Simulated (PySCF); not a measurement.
Gas-phase reaction: 3 CH₃SiH₂ + C₃H₇ (n-propyl) ⇌ 2 ethylsilane + (CH₃)₂Si

Computed with PySCF and rigid-rotor harmonic-oscillator thermochemistry at 1 bar. † marks an energy on the PBE0/def2-TZVP geometry and frequencies; other levels use their own. MP2 and CCSD(T) freeze the core. 6-31G* has spherical d functions here. Open shells (unrestricted): CH₃SiH₂ (multiplicity 2), C₃H₇ (n-propyl) (multiplicity 2); the rest are closed-shell singlets. No R ln 2 is added for the mirror-image form of C₃H₇ (n-propyl), (CH₃)₂Si. CH₃SiH₂, (CH₃)₂Si: computed as isolated molecules; such fragments, hydroxides, amides, oligomers or adducts are transient or little studied in the gas. MP2 isn't extrapolated to the basis-set limit; its ΔH°(298 K) is -424.4 kJ in def2-SVP and -447.5 kJ in def2-TZVPP. CCSD(T) isn't extrapolated to the basis-set limit. The harmonic model lacks anharmonicity and excited electronic states, which grow with temperature; levels with a mode under 35 cm⁻¹ are left out. Internal rotation in CH₃SiH₂, C₃H₇ (n-propyl), ethylsilane, (CH₃)₂Si is treated as a harmonic vibration of one conformer, which makes the entropy rough.

ΔH° and ΔS° at 298 K: CCSD(T)/def2-SVP† -427 kJ, -199 J/K; HF/6-31G* -275 kJ, -190 J/K; MP2/def2-SVP† -424 kJ, -199 J/K; MP2/def2-TZVPP† -448 kJ, -199 J/K; PBE/def2-SVP -411 kJ, -198 J/K.

With the heat capacities included, give log10 K (1 bar) at 600, 1200, 1400, 1600, 2500 K from CCSD(T)/def2-SVP†, HF/6-31G*, MP2/def2-SVP†, MP2/def2-TZVPP†, PBE/def2-SVP.


| T (K) | CCSD(T)/def2-SVP† | HF/6-31G* | MP2/def2-SVP† | MP2/def2-TZVPP† | PBE/def2-SVP |
|---|---|---|---|---|---|
| 600 | 26.8 | 14.0 | 26.5 | 28.5 | 25.4 |
| 1200 | 8.2 | 2.0 | 8.1 | 9.1 | 7.6 |
| 1400 | 5.6 | 0.3 | 5.5 | 6.4 | 5.1 |
| 1600 | 3.7 | -0.9 | 3.6 | 4.3 | 3.2 |
| 2500 | -1.1 | -4.0 | -1.2 | -0.7 | -1.4 |
